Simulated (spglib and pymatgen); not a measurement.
Ca₂PN₃ structure problem

An unreduced description of a crystal follows.

```xyz
24
Lattice="-3.7518 -4.1969 11.3482 -5.8962 -6.8825 6.7074 1.0828 -5.5640 14.1951" Properties=species:S:1:pos:R:3 pbc="T T T"
Ca    -3.0439    -7.8342    15.3486
Ca    -1.0921    -4.9754    11.8168
Ca    -2.7131    -4.0340     7.2587
Ca    -4.4233   -10.9791    20.3854
Ca    -5.8514    -7.1169     9.5175
Ca    -4.0924    -7.1788    12.2955
Ca    -6.0442   -10.0376    15.8273
Ca    -1.2849    -7.8961    18.1267
N     -0.8981    -6.7072    16.0205
N     -2.8220    -9.4391    19.3074
N     -6.6511   -11.2751    21.4594
N     -6.6436   -14.1580    27.9842
N     -4.3143    -5.5739     8.3367
N     -4.2445    -5.0519    11.0081
N     -5.0209    -8.5917    14.0953
N     -4.2370    -7.9347    17.5329
N     -2.0423    -4.6288     9.6087
N     -6.2382    -8.3058    11.6236
N     -2.1155    -6.4213    13.5488
N     -5.0940   -10.3842    18.0354
P     -0.8852    -6.0446    14.5428
P     -3.3790    -5.5415     9.6662
P     -3.7574    -9.4715    17.9779
P     -6.2511    -8.9684    13.1013
```

**Question.** Find the space group, the conventional cell and the occupied Wyckoff positions.

**Answer.** Orthorhombic, point group mmm, Pearson symbol oS48; the primitive cell holds 24 atoms. Sites, in one of the equivalent choices of origin:

Space group Cmce (No. 64); a = 5.1846 Å, b = 10.3204 Å, c = 11.2749 Å, α = β = γ = 90.00°

```tsv
atom	site	symmetry	x	y	z
Ca	8f	m..	0.0000	0.3624	0.0740
Ca	8f	m..	0.0000	0.0526	0.1423
P	8f	m..	0.0000	0.2446	0.3344
N	8e	.2.	0.2500	0.2883	0.2500
N	8f	m..	0.0000	0.0894	0.3595
N	8f	m..	0.0000	0.3394	0.4489
```

Structure: Materials Project mp-8977, relaxed with DFT. By spglib and pymatgen, symprec 0.01 Å.
